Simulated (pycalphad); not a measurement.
An equivalent pycalphad script:

```python
from pycalphad import Database, equilibrium, calculate, variables as v
import numpy as np
db = Database('COST507.tdb')
comps = ['MN', 'FE', 'VA']
phases = ['BCC_A2', 'CBCC_A12', 'CUB_A13', 'FCC_A1', 'LIQUID']
eq = equilibrium(db, comps, phases, {v.X('FE'): 0.0083, v.T: np.arange(2050, 499, -75), v.P: 101325, v.N: 1}, output=['HM', 'SM'])
```

Computed with pycalphad from the COST 507 light-alloy database (1999), at 1 atm. The data set is of 1999 and partly superseded. Amounts are mole fractions of atoms. Diffusion is slow at the low end, where real alloys seldom reach equilibrium.

Results at three of the temperatures:

```
T = 1825.00 K, P = 101325 Pa, N = 1 mol of atoms
G = -122731 J/mol, H = 77527 J/mol, S = 109.73 J/(mol K)  (SER reference)
chemical potentials (J/mol): Mn -122198, Fe -186423
phase             fraction      x(Mn)      x(Fe)
LIQUID              1.0000     0.9917     0.0083
```

```
T = 1225.00 K, P = 101325 Pa, N = 1 mol of atoms
G = -65081 J/mol, H = 33509 J/mol, S = 80.48 J/(mol K)  (SER reference)
chemical potentials (J/mol): Mn -64695, Fe -111167
phase             fraction      x(Mn)      x(Fe)
CUB_A13             1.0000     0.9917     0.0083
```

```
T = 775.00 K, P = 101325 Pa, N = 1 mol of atoms
G = -32895 J/mol, H = 14678 J/mol, S = 61.38 J/(mol K)  (SER reference)
chemical potentials (J/mol): Mn -32647, Fe -62524
phase             fraction      x(Mn)      x(Fe)
CBCC_A12            1.0000     0.9917     0.0083
```

Changes of the phase set, refined by bisection:

| T (K) | phases above | phases below |
|---|---|---|
| 1517.6 | LIQUID | BCC_A2 + LIQUID |
| 1517.5 | BCC_A2 + LIQUID | BCC_A2 |
| 1419.5 | BCC_A2 | BCC_A2 + FCC_A1 |
| 1418.7 | BCC_A2 + FCC_A1 | FCC_A1 |
| 1367.6 | FCC_A1 | CUB_A13 + FCC_A1 |
| 1366.8 | CUB_A13 + FCC_A1 | CUB_A13 |
| 981.6 | CUB_A13 | CBCC_A12 + CUB_A13 |
| 981.5 | CBCC_A12 + CUB_A13 | CBCC_A12 |

FCC_A1 is fcc; BCC_A2 is bcc; CBCC_A12 is α-Mn; CUB_A13 is β-Mn.
